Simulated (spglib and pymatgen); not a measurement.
DyTeAs: orthorhombic, a = 7.5242 Å, b = 4.0538 Å, c = 9.9297 Å, α = 90.00°, β = 90.00°, γ = 90.00°.

Problem. Compute d for (312) and (023) and their interplanar angle.

Solution. d(312) = 1.960 Å, d(023) = 1.729 Å, angle between normals 51.8°; both lie in the zone [-1 -9 6].

Problem. Compute d for (112) and (0 3 -2) and their interplanar angle.

Solution. d(112) = 2.898 Å, d(0 3 -2) = 1.304 Å, angle between normals 57.6°; both lie in the zone [-8 2 3].

Problem. Compute d for (-2 3 0) and (3 -2 -1) and their interplanar angle.

Solution. d(-2 3 0) = 1.272 Å, d(3 -2 -1) = 1.557 Å, angle between normals 158.9°; both lie in the zone [-3 -2 -5].

Structure: Materials Project mp-1212803, relaxed with DFT. Worked out with spglib and pymatgen to 0.01 Å.
